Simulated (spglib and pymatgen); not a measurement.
An unreduced description of a crystal follows.

```
GaIr
1.0
   -3.02850     3.02850     0.00000
   -3.02850    -3.02850     3.02850
    0.00000     0.00000     3.02850
Ga Ir
2 2
Direct
  0.98139   0.64010   0.58768
  0.48139   0.14010   0.08768
  0.48139   0.64010   0.08768
  0.98139   0.14010   0.58768
```

### Question
Determine the space group and list the independent atoms.

### Answer
Cubic, point group m-3m, Pearson symbol cP2, CsCl type structure; the primitive cell holds 2 atoms. Sites, in one of the equivalent choices of origin:

Space group Pm-3m (No. 221); a = 3.028 Å, b = 3.028 Å, c = 3.028 Å, α = 90.00°, β = 90.00°, γ = 90.00°

| atom | site | symmetry | x | y | z |
|---|---|---|---|---|---|
| Ga | 1a | m-3m | 0.0000 | 0.0000 | 0.0000 |
| Ir | 1b | m-3m | 0.5000 | 0.5000 | 0.5000 |

Coordinates from mp-11388 of the Materials Project (computed, not measured). Worked out with spglib and pymatgen to 0.01 Å.
